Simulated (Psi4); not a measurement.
F$_{3}$Si, charge +1, singlet, at a GFN2-xTB geometry (a state made from the parent by changing its charge); HF/6-31G*, TDA (Psi4 1.11).

Here is a job for Psi4.
```
memory 2 GB

molecule {
1 1
  F     1.53116293   -0.01509134    0.05841635
  Si    0.00000000   -0.00000000   -0.00000000
  F    -0.75429225    1.33373056    0.01749595
  F    -0.77687067   -1.31863923   -0.07591231
symmetry c1
}

set basis 6-31g*
set puream true
set save_jk true
set tdscf_states [5]
set tdscf_tda true
set d_convergence 1e-8

energy('td-scf')
print_variables()
```

Q: Predict the main parts of the log of this Psi4 run.

A: 
```
   => Loading Basis Set <=

    Name: 6-31G*
    Role: ORBITAL
    Keyword: BASIS

         ---------------------------------------------------------
                                   SCF
               by Justin Turney, Rob Parrish, Andy Simmonett
                          and Daniel G. A. Smith
                              RHF Reference
         ---------------------------------------------------------

  ==> Geometry <==

    Molecular point group: c1
    Full point group: C1

    Geometry (in Angstrom), charge = 1, multiplicity = 1:

       Center              X                  Y                   Z               Mass
    ------------   -----------------  -----------------  -----------------  -----------------
         F           -1.325354089879     0.067168706701    -0.766175587789    18.998403162730
         SI           0.000000000846     0.000000002201     0.000000003072    27.976926534650
         F            0.000000000000     0.000000000000     1.532351174754    18.998403162730
         F            1.325354088634    -0.067168709942    -0.766175591489    18.998403162730

  Running in c1 symmetry.

  Rotational constants: A =      0.25193  B =      0.25193  C =      0.12596 [cm^-1]
  Rotational constants: A =   7552.52600  B =   7552.52598  C =   3776.26299 [MHz]
  Nuclear repulsion =  178.986708031612892

  Charge       = 1
  Multiplicity = 1
  Electrons    = 40
  Nalpha       = 20
  Nbeta        = 20

  ==> Algorithm <==

  SCF Algorithm Type is DF.
  DIIS enabled.
  MOM disabled.
  Fractional occupation disabled.
  Guess Type is SAD.
  Energy threshold   = 1.00e-06
  Density threshold  = 1.00e-08
  Integral threshold = 1.00e-12

  ==> Primary Basis <==

  Basis Set: 6-31G*
    Blend: 6-31G*
    Number of shells: 26
    Number of basis functions: 60
    Number of Cartesian functions: 64
    Spherical Harmonics?: true
    Max angular momentum: 2

   => Loading Basis Set <=

    Name: (6-31G* AUX)
    Role: JKFIT
    Keyword: DF_BASIS_SCF

  ==> Integral Setup <==

  SCF_SUBTYPE=INCORE selected. In-core MEM_DF algorithm will be used.
  Using in-core AOs.

  ==> MemDFJK: Density-Fitted J/K Matrices <==

    J tasked:                   Yes
    K tasked:                   Yes
    wK tasked:                   No
    Algorithm:                 Core
    Schwarz Cutoff:           1E-12
    Mask sparsity (%):       1.1111
    Fitting Condition:        1E-10

   => Auxiliary Basis Set <=

  Basis Set: (6-31G* AUX)
    Blend: CC-PVDZ-JKFIT
[...]
  @DF-RHF Final Energy:  -587.04800826077860
    Total Energy =                       -587.0480082607787153
[...]

Contributing excitations
Only contributions with abs(coeff) > 1.00e-01 will be printed:

Excited State    1 (1 A):   0.41893 au   108.76 nm f = 0.0000
  Sums of squares: Xssq =  1.000000e+00
     16a  ->  24a     0.124020 ( 1.538%)
     17a  ->  23a    -0.124020 ( 1.538%)
     20a  ->  21a    -0.957132 (91.610%)
     20a  ->  26a     0.140774 ( 1.982%)

Excited State    2 (1 A):   0.43643 au   104.40 nm f = 0.0000
  Sums of squares: Xssq =  1.000000e+00
     15a  ->  23a     0.127357 ( 1.622%)
     18a  ->  23a     0.107725 ( 1.160%)
     19a  ->  21a     0.952795 (90.782%)
     19a  ->  24a     0.107725 ( 1.160%)
     19a  ->  26a    -0.145789 ( 2.125%)

Excited State    3 (1 A):   0.43643 au   104.40 nm f = 0.0000
  Sums of squares: Xssq =  1.000000e+00
     15a  ->  24a     0.127357 ( 1.622%)
     18a  ->  21a     0.952795 (90.782%)
     18a  ->  24a    -0.107725 ( 1.160%)
     18a  ->  26a    -0.145789 ( 2.125%)
     19a  ->  23a     0.107725 ( 1.160%)

Excited State    4 (1 A):   0.45944 au   99.17 nm f = 0.0862
  Sums of squares: Xssq =  1.000000e+00
     13a  ->  21a     0.191847 ( 3.681%)
     17a  ->  21a    -0.910703 (82.938%)
     17a  ->  26a     0.135312 ( 1.831%)
     18a  ->  22a    -0.204235 ( 4.171%)
     20a  ->  23a    -0.140835 ( 1.983%)

Excited State    5 (1 A):   0.45944 au   99.17 nm f = 0.0862
  Sums of squares: Xssq =  1.000000e+00
     14a  ->  21a    -0.191847 ( 3.681%)
     16a  ->  21a     0.910703 (82.938%)
     16a  ->  26a    -0.135312 ( 1.831%)
     19a  ->  22a     0.204235 ( 4.171%)
     20a  ->  24a    -0.140835 ( 1.983%)

******************************************************************************************
**********                               WARNING                                **********
**********       The names of excited state variables changed between 1.5       **********
**********     and 1.6. For a quick solution, remove the symmetry specifier     **********
**********   from the variable name. For full details, see 'Notes on Psivars'   **********
**********                        in the documentation.                         **********
******************************************************************************************

  Variable Map:
  ----------------------------------------------------------------------------
[...]
  Array Variable Map:
  ----------------------------------------------------------------------------
[...]
[...]
```
